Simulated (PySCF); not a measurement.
Gas-phase reaction: 2 HI + 2 Cl → 2 ICl + H2

Computed with PySCF and rigid-rotor harmonic-oscillator thermochemistry at 1 bar. † marks an energy on the PBE0/def2-TZVP geometry and frequencies; other levels use their own. Open shells (unrestricted): Cl (multiplicity 2); the rest are closed-shell singlets. Spin-orbit splitting is ignored; it lowers the true energy and changes the entropy of Cl. I: scalar-relativistic def2 core potential, no spin-orbit coupling.

HF/def2-TZVP† gives ΔH°(298 K) = -67 kJ.

What do PBE0/def2-TZVP, M06-2X/def2-TZVP†, PBE0/def2-SVP† give?

PBE0/def2-TZVP: -250 kJ; M06-2X/def2-TZVP†: -259 kJ; PBE0/def2-SVP†: -206 kJ. For scale, ΔH°(298 K) is -67 kJ at this level, -257 kJ at ωB97M-V/def2-TZVP†, and runs from -341 to -67 kJ over the 18 levels computed.
